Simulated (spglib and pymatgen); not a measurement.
Consider the following.

```
Ta4FeP
1.0
    6.10751     0.00000     0.00000
    0.00000     6.10751     0.00000
    0.00000     0.00000     5.09586
Ta Fe P
8 2 2
Direct
  0.33042   0.15748   0.50000
  0.66958   0.84252   0.50000
  0.84252   0.33042   0.50000
  0.15748   0.66958   0.50000
  0.33042   0.84252   0.00000
  0.66958   0.15748   0.00000
  0.84252   0.66958   0.00000
  0.15748   0.33042   0.00000
  0.00000   0.00000   0.75000
  0.00000   0.00000   0.25000
  0.50000   0.50000   0.75000
  0.50000   0.50000   0.25000
```

Q: What is the symmetry of this crystal? Give space group, standard cell and sites.

A: Tetragonal, point group 4/mmm, Pearson symbol tP12; the primitive cell holds 12 atoms. Sites, in one of the equivalent choices of origin:

Space group P4/mcc (No. 124); a = 6.1075 Å, b = 6.1075 Å, c = 5.0959 Å, α = 90.00°, β = 90.00°, γ = 90.00°

| atom | site | symmetry | x | y | z |
|---|---|---|---|---|---|
| Ta | 8m | m.. | 0.1575 | 0.3304 | 0.0000 |
| Fe | 2a | 422 | 0.0000 | 0.0000 | 0.2500 |
| P | 2c | 422 | 0.5000 | 0.5000 | 0.2500 |

Coordinates from mp-22444 of the Materials Project (computed, not measured). Analysis: spglib and pymatgen, 0.01 Å.
